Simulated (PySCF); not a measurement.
Gas-phase reaction: WF₆ + NH = WF₄NH + 2 F

Energies from PySCF (xtb for GFN2), thermal terms from the rigid-rotor harmonic-oscillator model, ideal gas at 1 bar. † marks an energy on the PBE0/def2-TZVP geometry and frequencies; other levels use their own. CCSD(T) freezes the core. Open shells (unrestricted): NH (multiplicity 3), F (multiplicity 2); the rest are closed-shell singlets. GFN2 has no spin-polarisation term. Spin-orbit splitting is ignored; it lowers the true energy and changes the entropy of F. W: scalar-relativistic def2 core potential, no spin-orbit coupling. WF₄NH: computed as isolated molecules; such fragments, hydroxides, amides, oligomers or adducts are transient or little studied in the gas. CCSD(T) isn't extrapolated to the basis-set limit. Warning, large T1 diagnostic: WF₆ (CCSD(T)/def2-SVP†).

```json
[
 {"level": "CCSD(T)/def2-SVP†", "ΔH°(298 K), kJ": "369"},
 {"level": "GFN2-xTB", "ΔH°(298 K), kJ": "…"},
 {"level": "HF/def2-TZVP†", "ΔH°(298 K), kJ": "304"},
 {"level": "M06-2X/def2-TZVP†", "ΔH°(298 K), kJ": "…"},
 {"level": "PBE/def2-TZVP†", "ΔH°(298 K), kJ": "448"},
 {"level": "PBE0/def2-QZVP†", "ΔH°(298 K), kJ": "…"},
 {"level": "PBE0/def2-SVP†", "ΔH°(298 K), kJ": "…"},
 {"level": "PBE0/def2-TZVP", "ΔH°(298 K), kJ": "405"},
 {"level": "ωB97X-V/def2-TZVP†", "ΔH°(298 K), kJ": "419"}
]
```

What belongs in the gaps?


- GFN2-xTB, ΔH°(298 K), kJ: 477
- M06-2X/def2-TZVP†, ΔH°(298 K), kJ: 388
- PBE0/def2-QZVP†, ΔH°(298 K), kJ: 411
- PBE0/def2-SVP†, ΔH°(298 K), kJ: 405
